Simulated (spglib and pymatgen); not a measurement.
**Zr6Ga16Pd7: a form to analyse**

This cell was written in a non-standard basis with a shifted origin.

```
Zr6Ga16Pd7
1.0
    0.00000    -6.26824    -6.26824
   -6.26824     6.26824     0.00000
    6.26824    12.53647     6.26824
Ga Pd Zr
16 7 6
Direct
  0.52320   0.28042   0.69813
  0.56200   0.96002   0.37773
  0.17822   0.57624   0.91647
  0.24160   0.28042   0.05733
  0.20280   0.60082   0.37773
  0.93530   0.81916   0.67355
  0.14990   0.06208   0.40231
  0.66406   0.06208   0.91647
  0.90698   0.30500   0.15939
  0.56200   0.60082   0.37773
  0.52320   0.92122   0.69813
  0.88240   0.28042   0.69813
  0.84360   0.60082   0.01853
  0.17822   0.06208   0.91647
  0.90698   0.81916   0.15939
  0.42114   0.81916   0.15939
  0.54260   0.94062   0.53793
  0.04260   0.94062   0.03793
  0.04260   0.94062   0.53793
  0.54260   0.44062   0.03793
  0.54260   0.44062   0.53793
  0.54260   0.94062   0.03793
  0.04260   0.44062   0.03793
  0.85089   0.24891   0.34622
  0.23431   0.24891   0.72964
  0.85089   0.63233   0.34622
  0.23431   0.63233   0.72964
  0.46747   0.24891   0.34622
  0.61773   0.63233   0.72964
```

Question: Determine the space group and list the independent atoms.

Answer: Cubic, point group m-3m, Pearson symbol cF116; the primitive cell holds 29 atoms. Sites, in one of the equivalent choices of origin:

Space group Fm-3m (No. 225); a = b = c = 12.536 Å, α = β = γ = 90.00°

```csv
atom,site,symmetry,x,y,z
Zr,24e,4m.m,0.0000,0.0000,0.3083
Ga,32f,.3m,0.1215,0.1215,0.1215
Ga,32f,.3m,0.3398,0.3398,0.3398
Pd,4a,m-3m,0.0000,0.0000,0.0000
Pd,24d,m.mm,0.0000,0.2500,0.2500
```

Coordinates from mp-1194145 of the Materials Project (computed, not measured). Analysis: spglib and pymatgen, 0.01 Å.
